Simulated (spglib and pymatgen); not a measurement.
Space group R-3, hexagonal axes (No. 148); a = 8.1713 Å, b = 8.1713 Å, c = 17.4832 Å, α = 90.00°, β = 90.00°, γ = 120.00°

| atom | site | symmetry | x | y | z |
|---|---|---|---|---|---|
| Ba | 18f | 1 | 0.2492 | 0.3482 | 0.0848 |
| Os | 6c | 3. | 0.0000 | 0.0000 | 0.2471 |
| N | 18f | 1 | 0.2239 | 0.2239 | 0.2489 |
| O | 3b | -3. | 0.0000 | 0.0000 | 0.5000 |

Which reflections appear in the electron diffraction pattern down [011]?

one of each Friedel pair, out to 0.63 1/Å (kinematic intensities, thin crystal, no double diffraction; above 0.5 % of the strongest):

```json
[
 {"hkl": "0 1 -1", "g (1/Å)": "0.152", "d (Å)": "6.560", "I (%)": "1.7"},
 {"hkl": "0 2 -2", "g (1/Å)": "0.305", "d (Å)": "3.280", "I (%)": "100"},
 {"hkl": "3 -1 1", "g (1/Å)": "0.378", "d (Å)": "2.644", "I (%)": "21"},
 {"hkl": "300", "g (1/Å)": "0.424", "d (Å)": "2.359", "I (%)": "23"},
 {"hkl": "3 -3 3", "g (1/Å)": "0.457", "d (Å)": "2.187", "I (%)": "1.5"},
 {"hkl": "3 1 -1", "g (1/Å)": "0.513", "d (Å)": "1.950", "I (%)": "17"},
 {"hkl": "0 4 -4", "g (1/Å)": "0.610", "d (Å)": "1.640", "I (%)": "15"},
 {"hkl": "3 2 -2", "g (1/Å)": "0.626", "d (Å)": "1.596", "I (%)": "21"}
]
```

Coordinates from mp-1104257 of the Materials Project (computed, not measured). By spglib and pymatgen, symprec 0.01 Å.
